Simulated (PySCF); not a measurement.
Gas-phase reaction: 5 H3SiCCH + 2 C3H8 ⇌ 5 vinylsilane + C6H6

Method: PySCF energies (xtb for GFN2) plus ideal-gas RRHO corrections (1 bar). † marks an energy on the PBE0/def2-TZVP geometry and frequencies; other levels use their own. MP2 freezes the core. 6-31G* has spherical d functions here. All species are closed-shell singlets. B3LYP is the form with VWN-RPA correlation. MP2 isn't extrapolated to the basis-set limit; its ΔH°(298 K) is -408.6 kJ in def2-SVP and -391.5 kJ in def2-TZVPP. The harmonic model lacks anharmonicity and excited electronic states, which grow with temperature; levels with a mode under 35 cm⁻¹ are left out. Internal rotation in C3H8, vinylsilane is treated as a harmonic vibration of one conformer, which makes the entropy rough.

```csv
level,"ΔE electronic, kJ","ΔH°(298 K), kJ","ΔS°(298 K), J/K","ΔG°(1200 K), kJ"
B3LYP/6-31G*,-489,-473,-179,-248
GFN2-xTB,-387,-380,-167,-173
HF/def2-TZVP†,-407,-391,-178,-169
MP2/def2-SVP†,-425,-409,-178,-186
MP2/def2-TZVPP†,-407,-392,-178,-169
PBE/def2-SVP,-552,-538,-174,-321
PBE/def2-TZVP†,-500,-484,-178,-262
PBE0/def2-SVP†,-567,-551,-178,-328
PBE0/def2-TZVP,-516,-500,-178,-277
ωB97M-V/def2-TZVP†,-462,-446,-178,-224
ωB97X-V/def2-TZVP†,-480,-464,-178,-242
```
ΔH° is lowest at PBE0/def2-SVP† and highest at GFN2-xTB. No reference value is set beside these.
